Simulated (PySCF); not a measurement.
Gas-phase reaction: 2 Al(CH3)2NH2 + 2 C4H10 (isobutane) ⇌ 2 Al(CH3)3 + N2 + 6 CH3

Computed with PySCF and rigid-rotor harmonic-oscillator thermochemistry at 1 bar. † marks an energy on the PBE0/def2-TZVP geometry and frequencies. Open shells (unrestricted): CH3 (multiplicity 2); the rest are closed-shell singlets. Al(CH3)2NH2: computed as isolated molecules; such fragments, hydroxides, amides, oligomers or adducts are transient or little studied in the gas.

PBE0/def2-SVP† gives ΔH°(298 K) = 1334 kJ.

**Question.** What do HF/def2-TZVP†, ωB97M-V/def2-TZVP†, BLYP/def2-TZVP† give?

**Answer.** HF/def2-TZVP†: 812 kJ; ωB97M-V/def2-TZVP†: 1304 kJ; BLYP/def2-TZVP†: 1136 kJ. For scale, ΔH°(298 K) is 1334 kJ at this level, 1304 kJ at ωB97M-V/def2-TZVP†, and runs from 812 to 1647 kJ over the 17 levels computed.
